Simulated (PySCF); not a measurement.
Gas-phase reaction: 4 H2S + C4H8 (trans-2-butene) ⇌ 4 CH3SH

Method: PySCF energies plus ideal-gas RRHO corrections (1 bar). † marks an energy on the PBE0/def2-TZVP geometry and frequencies; other levels use their own. CCSD(T) freezes the core. All species are closed-shell singlets. B3LYP is the form with VWN-RPA correlation. CCSD(T) isn't extrapolated to the basis-set limit. The harmonic model lacks anharmonicity and excited electronic states, which grow with temperature; levels with a mode under 35 cm⁻¹ are left out. Internal rotation in C4H8 (trans-2-butene), CH3SH is treated as a harmonic vibration of one conformer, which makes the entropy rough.

| level | ΔE electronic, kJ | ΔH°(298 K), kJ | ΔS°(298 K), J/K | ΔG°(1200 K), kJ |
|---|---|---|---|---|
| B3LYP/def2-TZVP† | -26 | 6 | -102 | 132 |
| CCSD(T)/def2-SVP† | 9 | 42 | -102 | 168 |
| PBE/def2-SVP | -26 | 5 | -103 | 132 |
| PBE/def2-TZVP† | -43 | -11 | -102 | 115 |
| PBE0/def2-SVP† | -30 | 3 | -102 | 128 |
ΔH° is lowest at PBE/def2-TZVP† and highest at CCSD(T)/def2-SVP†. No reference value is set beside these.
